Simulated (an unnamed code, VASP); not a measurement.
## HC7 (zigzag C ribbon N=7 H edges) in two plane-wave programs

Aim: how closely do two programs agree when they are given the same cell, functional and k mesh? Of the first pair: The structure shown is the start of the unnamed-code relaxation below; VASP solves that cell, so the two are compared at the walk's first step.

Calculated with the unnamed code; plane waves, with VASP 6.6.1 beside it; PBE.

## (1) The starting structure

The cell holds 16 atoms: 2 H and 14 C. Cell: a = 22.630 Å, b = 7.000 Å, c = 2.460 Å, α = 90.0°, β = 90.0°, γ = 90.0°. Vacuum lies along a and b. The structure's axis is c.

## (2) the unnamed code: relaxation, PBE

The unnamed code runs on its default PAW (the set named soft_2) files.

The two programs are compared at the cell with which this relaxation starts, whose forces are those of its first step.

Contents of input.yaml:

```yaml
crystal:
  lattice:
    - [22.63, 0.0, 0.0]
    - [0.0, 7.0, 0.0]
    - [0.0, 0.0, 2.4595121467]
  atoms:
    - { symbol: H, position: [0.154661953, 0.5, 0.0] }
    - { symbol: C, position: [0.201944322, 0.5, 0.0], spin: 0.5 }
    - { symbol: C, position: [0.327441449, 0.5, 0.0] }
    - { symbol: C, position: [0.390190013, 0.5, 0.0] }
    - { symbol: C, position: [0.515687141, 0.5, 0.0] }
    - { symbol: C, position: [0.578435705, 0.5, 0.0] }
    - { symbol: C, position: [0.703932833, 0.5, 0.0] }
    - { symbol: C, position: [0.766681396, 0.5, 0.0] }
    - { symbol: C, position: [0.233318604, 0.5, 0.5] }
    - { symbol: C, position: [0.296067167, 0.5, 0.5] }
    - { symbol: C, position: [0.421564295, 0.5, 0.5] }
    - { symbol: C, position: [0.484312859, 0.5, 0.5] }
    - { symbol: C, position: [0.609809987, 0.5, 0.5] }
    - { symbol: C, position: [0.672558551, 0.5, 0.5] }
    - { symbol: C, position: [0.798055678, 0.5, 0.5], spin: -0.5 }
    - { symbol: H, position: [0.845338047, 0.5, 0.5] }
magnetization:
  spin_polarized: true
kpoints:
  mp_grid: { grid: [1, 1, 33] }
scf:
  occupations: { method: fermi_dirac, width: 0.05 }
hamiltonian:
  xc: pbe
relax:
  cell: { fix: [a, b, alpha, beta, gamma] }
  max_steps: 60
```

Command:

```
$ dft run input.yaml --threads 8 --pin off --max-ram 16384MiB --backend cpu --events-out ev --progress --plain --runs-dir out
```

Numbers of over 12 decimals in the logs are rounded to 6 here.

Output:

```text
Engine: dft, x86_64-unknown-linux-gnu
Pseudopotentials: kind: paw
Pseudopotential: H, paw, valence charge 1, recommended cutoff 420 eV (normal), H.paw
Pseudopotential: C, paw, valence charge 4, recommended cutoff 420 eV (normal), C.paw
Functional definition: PBE
  parameter kappa = 0.804
  parameter beta = 0.066725
  exchange = pbe_x(kappa = kappa, mu = beta*pi^2/3)
  correlation = pbe_c(beta = beta)
Crystal: 16 atoms, lattice volume = 389.611 Å³
Basis set: ecut = 420 eV, 7573 PW (Γ), exchange–correlation on 320×96×36 points (8 copies of the dense FFT grid, shifted against one another)
Bands: 46, of which v1, the nominal top of the filled ones, is band 29 counted from 1 (28 counted from 0)
Symmetry: 4 space group operations
Space group: Pmm2 (ITA 25), of the structure as read, at distance tolerance 7.3e-5 Å
Magnetic group: BNS 51.293 (UNI 391), of the structure as read, at distance tolerance 7.3e-5 Å
k-points: 17 of 33
Non-local potential: H, projectors of the file, l = 0: 2, l = 1: 1
Non-local potential: C, projectors of the file, l = 0: 2, l = 1: 2, l = 2: 1
PAW form: soft (Blöchl's): semilocal exchange-correlation on the pseudo side does not see the compensation charge
PAW one-centre angular grid: H, 110 points (default); XC on 64 Gauss nodes
PAW one-centre angular grid: C, 110 points (default); XC on 64 Gauss nodes
Initial density: superposition of atomic densities (neutral atoms: chi_scale 0, normalization atom)
Starting moments: Σ|m| = 1 μB on 2 of 16 sites
Starting magnetic order: antiferromagnet; an inversion exchanges its spin sublattices: spin-degenerate at every k-point
Initial wavefunctions: pseudopotential atomic-orbital guess
Functional: x = pbe(κ = 0.804, μ = 0.219515), c = pbe(β = 0.066725)
SCF iter   1: F=—  HF=-3553.596439 eV  |F-HF|=—  |Δ(HF+E_count)|=         —  Δρ=3.92e-2 (↑3.92e-2 ↓3.92e-2)  dr2=2.29e1  dr2_m=6.77e-2  M=-0.000 μB ∫|m|=0.697 μB  β_m=0.30  ethr=3.10e-3  ⟨swp⟩=6.9  Hψ=7669  notcnv=0  defer=167
preconditioner: auto → Resta (q_TF=auto, 1.986 Å⁻¹)  ε∞=1.8  [insulator: Δε(μ)=0.345 eV  Ē_g=16.308 eV  σ=0.050 eV  W_gap=0.94  n_scr=54 (ndim 8)  ℏωp=14.3 eV  f_vac=0.542  D(μ)=0.26/eV (n_scr^D=2)  ε∞_Penn≈1.8  vacuum switching on, ρ_ref=1.9e-2 e/Å³]
spin=Collinear: Resta preconditioning applied to the charge; magnetization (m = ρ↑ − ρ↓) channel mixes plain (no charge-response kernel on spin).
SCF iter   2: F=—  HF=-3547.962102 eV  |F-HF|=—  |Δ(HF+E_count)|=    5.63e0  Δρ=2.55e-2 (↑2.55e-2 ↓2.55e-2)  dr2=9.26e0  dr2_m=3.61e-2  M=0.000 μB ∫|m|=0.720 μB  β_m=0.30  ethr=3.10e-3  ⟨swp⟩=2.8  Hψ=3180  notcnv=0  defer=340
SCF iter   3: F=—  HF=-3544.436754 eV  |F-HF|=—  |Δ(HF+E_count)|=    3.53e0  Δρ=5.70e-3 (↑5.69e-3 ↓5.70e-3)  dr2=2.40e-1  dr2_m=2.02e-2  M=-0.000 μB ∫|m|=0.727 μB  β_m=0.30  ethr=3.10e-3  ⟨swp⟩=5.0  Hψ=3384  notcnv=0  defer=340
SCF iter   4: F=—  HF=-3544.413358 eV  |F-HF|=—  |Δ(HF+E_count)|=   2.34e-2  Δρ=2.48e-3 (↑2.48e-3 ↓2.48e-3)  dr2=3.76e-2  dr2_m=1.09e-2  M=0.000 μB ∫|m|=0.753 μB  β_m=1.00  ethr=4.13e-4  ⟨swp⟩=4.1  Hψ=2888  notcnv=0  defer=310
SCF iter   5: F=—  HF=-3544.423823 eV  |F-HF|=—  |Δ(HF+E_count)|=   1.05e-2  Δρ=9.77e-4 (↑9.77e-4 ↓9.58e-4)  dr2=6.40e-3  dr2_m=6.19e-4  M=-0.000 μB ∫|m|=0.819 μB  β_m=0.30  ethr=6.49e-5  ⟨swp⟩=2.7  Hψ=2387  notcnv=0  defer=310
SCF iter   6: F=—  HF=-3544.425531 eV  |F-HF|=—  |Δ(HF+E_count)|=   1.71e-3  Δρ=6.51e-4 (↑6.23e-4 ↓6.51e-4)  dr2=2.56e-3  dr2_m=4.61e-4  M=0.000 μB ∫|m|=0.833 μB  β_m=1.00  ethr=1.10e-5  ⟨swp⟩=1.0  Hψ=1338  notcnv=0  defer=310
SCF iter   7: F=—  HF=-3544.427097 eV  |F-HF|=—  |Δ(HF+E_count)|=   1.57e-3  Δρ=2.62e-4 (↑2.62e-4 ↓2.07e-4)  dr2=6.46e-4  dr2_m=1.14e-4  M=-0.000 μB ∫|m|=0.869 μB  β_m=1.00  ethr=4.41e-6  ⟨swp⟩=2.9  Hψ=2297  notcnv=0  defer=310
SCF iter   8: F=—  HF=-3544.427389 eV  |F-HF|=—  |Δ(HF+E_count)|=   2.91e-4  Δρ=1.25e-4 (↑1.18e-4 ↓1.25e-4)  dr2=6.03e-5  dr2_m=3.56e-5  M=0.000 μB ∫|m|=0.891 μB  β_m=1.00  ethr=1.11e-6  ⟨swp⟩=2.5  Hψ=2205  notcnv=0  defer=310
SCF iter   9: F=—  HF=-3544.427602 eV  |F-HF|=—  |Δ(HF+E_count)|=   2.14e-4  Δρ=7.09e-5 (↑7.08e-5 ↓7.09e-5)  dr2=1.60e-5  dr2_m=1.11e-5  M=-0.000 μB ∫|m|=0.903 μB  β_m=1.00  ethr=1.04e-7  ⟨swp⟩=2.0  Hψ=2453  notcnv=0  defer=310
SCF iter  10: F=—  HF=-3544.427668 eV  |F-HF|=—  |Δ(HF+E_count)|=   6.57e-5  Δρ=3.36e-5 (↑3.36e-5 ↓3.33e-5)  dr2=1.24e-6  dr2_m=3.51e-6  M=-0.000 μB ∫|m|=0.910 μB  β_m=0.30  ethr=2.75e-8  ⟨swp⟩=2.0  Hψ=2241  notcnv=0  defer=310
[...]
spin-set hold released at iteration 10 (site moments contracting): the magnetisation degrees of freedom join the quasi-Newton model from the next iteration; the mixer history was flushed
[...]
SCF 5 converged in 5 iterations: F = -3544.488610 eV  dr2 = 6.87e-9
relax step   5: F+E_penalty+E_count = -3544.48861006 eV  Δ(F+E_penalty+E_count) = -8.477e-5 eV  max|allowed force component| = 1.104e-3 eV/Å  Δτ_max = 0.0004 Å  P = +0.037 GPa  Ω = 390.342 Å³  energy of the carried Pulay correction = -8.353e-4 eV  fix = [a, b, alpha, beta, gamma]  reactions: a +0.008, b +0.105 GPa  (5 SCF iters, dr2 threshold 8.42e-9 eV, accepted)
[...]
iter 7 met the thresholds in force, and the SCF goes on: an eigenvalue changes by 0.08 meV, over its tolerance of 0.05 meV (output.eigenvalues, Limitations)
SCF iter   7: F=-3544.489463 eV  HF=-3544.489463 eV  |F-HF|=1.53e-9  |Δ(HF+E_count)|=  6.72e-10  Δρ=3.96e-8 (↑3.96e-8 ↓3.87e-8)  dr2=5.76e-11  dr2_m=2.50e-12  M=-0.000 μB ∫|m|=0.895 μB  β_m=0.51  ethr=1.00e-12  ⟨swp⟩=4.1  Hψ=4312  notcnv=0
iter 8 met the thresholds in force, and the SCF goes on: an eigenvalue changes by 0.06 meV, over its tolerance of 0.05 meV (output.eigenvalues, Limitations)
SCF iter   8: F=-3544.489463 eV  HF=-3544.489463 eV  |F-HF|=1.48e-9  |Δ(HF+E_count)|=  8.91e-11  Δρ=2.53e-8 (↑2.47e-8 ↓2.53e-8)  dr2=5.32e-12  dr2_m=1.17e-12  M=0.000 μB ∫|m|=0.895 μB  β_m=1.00  ethr=1.00e-12  ⟨swp⟩=3.0  Hψ=4399  notcnv=0
Mixer restart at iter 8: flushing history
SCF iter   9: F=-3544.489463 eV  HF=-3544.489463 eV  |F-HF|=2.41e-11  |Δ(HF+E_count)|=   1.50e-9  Δρ=2.33e-8 (↑2.33e-8 ↓2.21e-8)  dr2=2.19e-11  dr2_m=3.75e-13  M=0.000 μB ∫|m|=0.895 μB  ethr=1.00e-12  ⟨swp⟩=2.9  Hψ=4391  notcnv=0
SCF 6 converged in 9 iterations: F = -3544.489463 eV  dr2 = 2.19e-11
relax step   6: F+E_penalty+E_count = -3544.48946340 eV  Δ(F+E_penalty+E_count) = -8.533e-4 eV  max|allowed force component| = 1.189e-3 eV/Å  Δτ_max = 0.0000 Å  P = +0.040 GPa  Ω = 390.342 Å³  fix = [a, b, alpha, beta, gamma]  reactions: a +0.002, b +0.124 GPa  stress off target by 6.52e-3 GPa on what of the cell is left free  SCF on the basis re-selected at this cell (its energy is not comparable with the rows above)  (9 SCF iters)
basis re-selected at this cell: Δ(F+E_penalty+E_count) = -8.533e-4 eV, ΔP = +0.002 GPa vs the last step (what re-selecting the basis moved, of the pressure what is left beyond the Pulay correction that the steps carried, after the strain that the cell walked since its last selection, with what the two solves' SCF thresholds leave and, on support functions, any second-order correction that the steps lacked; it is no m [...]
SCF converged after 9 iterations
an eigenvalue changed by more than its tolerance at an iteration that met the thresholds in force, so the SCF went on 2 times, its first undamped step at iteration 8: the last check found none over its tolerance
Magnetization: 0.0000 μB (29.0000 up, 29.0000 down)
Absolute magnetization: 0.8953 μB (∫|ρ↑−ρ↓|, with the PAW one-centre terms)
Spin contamination: 0.2671 ħ² per cell (⟨S²⟩ above its minimum at these occupations)
Per-site moments (μB) at R_I (Å): [(-0.00212288, 0.450505), (0.054994, 0.450505), (-0.011903, 0.585951), (0.012140, 0.586543), (-0.00761915, 0.586650), (0.00771772, 0.586543), (-0.029869, 0.585951), (0.022927, 0.580817), (-0.022927, 0.580817), (0.029869, 0.585951), (-0.00771772, 0.586543), (0.00761914, 0.586650), (-0.012140, 0.586543), (0.011903, 0.585951), (-0.054994, 0.450505), (0.00212288, 0.450505)]
Free energy (F): -3544.489463 eV
Harris-Foulkes:  -3544.489463 eV  (|F-HF|=2.41e-11)
Internal energy: -3544.487926 eV  (E = F + TS)
E sigma→0 (E₀):  -3544.488694 eV
Entropy (-TS):   -0.001538 eV (-0.096 meV/atom)
Fermi energy:    -0.443651 eV
--- Per-component energies (eV) ---
  E_band       = -542.922917
  E_kinetic    = 1297.229768
  E_local      = -12941.748795  (includes V_loc(G=0)·N_el)
  E_nonlocal   = 385.633974
  E_hartree    = 5832.880149
  E_xc         = -688.708662
  E_vxc        = -853.293975  (∫ρ·V_xc dr)
  E_paw        = -1391.825755  (= ΣΔE_a)
  E_vpaw       = -96.501738  (= ΣTr[D̂ρ^β])
  E_aug_tail   = -0.002635  (compensation charges beyond the density's cutoff)
  E_ewald      = 3962.054030
  E_smearing   = -0.001538  (= −TS)
  E_closure    = 0.000000  (closes the sum)
  Σ components = -3544.489463   (vs F -3544.489463, Δ=0.00e0)
--- Forces (eV/Å), atoms counted from 1 ---
  atom   1  H      0.00072737     0.00000000     0.00000000
  atom   2  C     -0.00118895     0.00000000     0.00000000
  atom   3  C     -0.00087548     0.00000000     0.00000000
  atom   4  C      0.00082023     0.00000000     0.00000000
  atom   5  C     -0.00085084     0.00000000     0.00000000
  atom   6  C      0.00092391     0.00000000     0.00000000
  atom   7  C     -0.00041377     0.00000000     0.00000000
  atom   8  C     -0.00023921     0.00000000     0.00000000
  atom   9  C      0.00023656     0.00000000     0.00000000
  atom  10  C      0.00041461     0.00000000     0.00000000
  atom  11  C     -0.00092172     0.00000000     0.00000000
  atom  12  C      0.00085710     0.00000000     0.00000000
  atom  13  C     -0.00081521     0.00000000     0.00000000
  atom  14  C      0.00087571     0.00000000     0.00000000
  atom  15  C      0.00118785     0.00000000     0.00000000
  atom  16  H     -0.00073799     0.00000000     0.00000000
  max |Σ_I F_I| component: 1.81e-7 eV/Å
--- Stress (GPa, compression-positive) ---
        0.002030       0.000000       0.000000
        0.000000       0.123589       0.000000
        0.000000       0.000000      -0.006522
  P = ⅓ Tr σ = 0.0397 GPa (0.397 kbar)
--- Relaxed structure (5 steps of the walk, 5 accepted, 1 SCFs on fresh bases) ---
  F+E_penalty+E_count = -3544.48946340 eV   max|allowed force component| = 1.189e-3 eV/Å   (the final SCF, on the basis selected at the relaxed cell)
  cell:  # Å, volume = 390.3417 Å³
    - [22.63, 0.0, 0.0]
    - [0.0, 7.0, 0.0]
    - [0.0, 0.0, 2.464123]
  atoms:
    - { symbol: H, position: [0.153249, 0.5, 0.0] }
    - { symbol: C, position: [0.201510, 0.5, 0.0] }
    - { symbol: C, position: [0.326610, 0.5, 0.0] }
    - { symbol: C, position: [0.389823, 0.5, 0.0] }
    - { symbol: C, position: [0.515695, 0.5, 0.0] }
    - { symbol: C, position: [0.578809, 0.5, 0.0] }
    - { symbol: C, position: [0.704630, 0.5, 0.0] }
    - { symbol: C, position: [0.768370, 0.5, 0.0] }
    - { symbol: C, position: [0.231630, 0.5, 0.5] }
    - { symbol: C, position: [0.295370, 0.5, 0.5] }
    - { symbol: C, position: [0.421191, 0.5, 0.5] }
    - { symbol: C, position: [0.484305, 0.5, 0.5] }
    - { symbol: C, position: [0.610176, 0.5, 0.5] }
    - { symbol: C, position: [0.673390, 0.5, 0.5] }
    - { symbol: C, position: [0.798490, 0.5, 0.5] }
    - { symbol: H, position: [0.846751, 0.5, 0.5] }
```

It took 5.1 min on 8 threads of Intel Xeon at 2.50GHz (Skylake/Cascade Lake), shared host; peak memory 1.3 GiB.

The column dr2 measures how far the density is from self-consistency, as an energy; F and HF (Harris–Foulkes) agree once it is small.

(Part 1 of 2 ends here.)

[Lines on the potential files, build, host, timing and source positions are cut from VASP's logs without a mark.]

[Logs are printed without paths, hosts, clocks, repeated set-up lines and the standing remarks that a program may print on its own settings, such as how far it seeks lower states.]

[Hosts, paths, dates, database ids (printed as entryN), source tags and the programs' standing remarks are cut or masked in the printed files.]

[VASP runs that did not converge can be left out without a line of their own.]
